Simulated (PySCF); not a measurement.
Gas-phase reaction: ZrCl4.H2O + ZrO2 = 2 ZrOCl2 + H2O

Energies from PySCF, thermal terms from the rigid-rotor harmonic-oscillator model, ideal gas at 1 bar. † marks an energy on the PBE0/def2-TZVP geometry and frequencies; other levels use their own. CCSD(T) freezes the core. All species are closed-shell singlets. Zr: scalar-relativistic def2 core potential, no spin-orbit coupling. Adducts (ZrCl4.H2O) have no counterpoise correction, and HF, PBE, BLYP, B3LYP and PBE0 lack dispersion. ZrCl4.H2O, ZrOCl2: computed as isolated molecules; such fragments, hydroxides, amides, oligomers or adducts are transient or little studied in the gas. CCSD(T) isn't extrapolated to the basis-set limit. Warning, large T1 diagnostic: ZrO2, ZrOCl2 (CCSD(T)/def2-SVP†).

PBE/def2-SVP gives ΔH°(298 K) = 22 kJ.

Task: What do M06-2X/def2-TZVP†, CCSD(T)/def2-SVP†, PBE0/def2-SVP† give?

Result: M06-2X/def2-TZVP†: -10 kJ; CCSD(T)/def2-SVP†: 1 kJ; PBE0/def2-SVP†: 4 kJ. For scale, ΔH°(298 K) is 22 kJ at this level, -20 kJ at ωB97M-V/def2-TZVP†, and runs from -82 to 42 kJ over the 17 levels computed († marks an energy on the PBE0/def2-TZVP geometry).
